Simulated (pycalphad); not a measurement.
Solubility of Cr in HCP_A3 Mg

Source of the numbers: pycalphad with the COST 507 light-alloy database (1999); pressure 1 atm. These are 1990s assessments: newer ones move some temperatures and phases. Diffusion is slow at the low end, where real alloys seldom reach equilibrium.

Each column gives the Cr content (at.%) of the matrix in two-phase equilibrium with that one phase alone, all others suspended, so the columns of phases that are not stable there are metastable solubilities; "dissolved" means that the alloy named is a single phase.

| T (K) | against BCC_A2 | stable phases of Mg-15Cr (at.%) |
|---|---|---|
| 500 | 0.0023 | BCC_A2 + HCP_A3 |
| 550 | 0.0025 | BCC_A2 + HCP_A3 |
| 600 | 0.0027 | BCC_A2 + HCP_A3 |
| 650 | 0.0029 | BCC_A2 + HCP_A3 |
| 700 | 0.0031 | BCC_A2 + HCP_A3 |
| 740 | 0.0032 | BCC_A2 + HCP_A3 |
| 790 | 0.0034 | BCC_A2 + HCP_A3 |
| 840 | 0.0035 | BCC_A2 + HCP_A3 |
| 890 | 0.0036 | BCC_A2 + HCP_A3 |

Question: Fit ln x(Cr) against 1/T for the solubility against BCC_A2 (mole fractions, points under 5 at.%).

Answer: The slope gives Q ≈ 4.4 kJ per mole of dissolved Cr, with a prefactor of about 6.6e-5; the line misses the points by up to 0.00028 %.

BCC_A2 is bcc; HCP_A3 is hcp.
